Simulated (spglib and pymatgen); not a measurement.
Simulated powder pattern, Co Kα, λ = 1.79026 Å (kinematic, ideal powder, no thermal factors, no anomalous dispersion; the 14 strongest lines at most, above 1 %, up to 2θ = 90°):

| 2θ (°) | I/Imax (%) |
|---|---|
| 40.49 | 100 |
| 58.59 | 96 |
| 73.64 | 22 |
| 87.58 | 15 |

Question: Which structure gives this pattern?
A. BeSe, F-43m (No. 216), a = b = c = 5.1679 Å, α = β = γ = 90.00°
B. SiNi3, Pm-3m (No. 221), a = b = c = 3.4637 Å, α = β = γ = 90.00°
C. Be3Ni, I4/mmm (No. 139), a = b = 3.1391 Å, c = 6.8090 Å, α = β = γ = 90.00°
D. BeNi, Pm-3m (No. 221), a = b = c = 2.5870 Å, α = β = γ = 90.00°

Answer: D, BeNi, Pm-3m (No. 221), a = b = c = 2.5870 Å, α = β = γ = 90.00°

Other candidates: Be3Ni, DFT-relaxed, Materials Project mp-865168; BeSe, DFT-relaxed, Materials Project mp-1541; SiNi3, DFT-relaxed, Materials Project mp-828.

Coordinates from mp-1033 of the Materials Project (computed, not measured). Analysis: spglib and pymatgen, 0.01 Å.
